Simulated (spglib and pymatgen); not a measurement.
```
Pr(FeGe)2
1.0
   -2.01559     2.01559     5.47302
    2.01559    -2.01559     5.47302
    2.01559     2.01559    -5.47302
Pr Fe Ge
1 2 2
Direct
  0.00000   0.00000   0.00000
  0.25000   0.75000   0.50000
  0.75000   0.25000   0.50000
  0.61906   0.61906   0.00000
  0.38094   0.38094   0.00000
```

Problem. Give the reciprocal lattice vectors (with 2π) and the volume of the Brillouin zone.

Solution. rows in 1/Å:
```
0.0000  1.5586  0.5740
1.5586  0.0000  0.5740
1.5586  1.5586  0.0000
```

Zone volume 2.789 Å⁻³.

Problem. How many irreducible k-points remain of a Γ-centred 8×8×8 mesh, with time reversal?

Solution. 59 of 512.

Coordinates from mp-21221 of the Materials Project (computed, not measured). By spglib and pymatgen, symprec 0.01 Å.
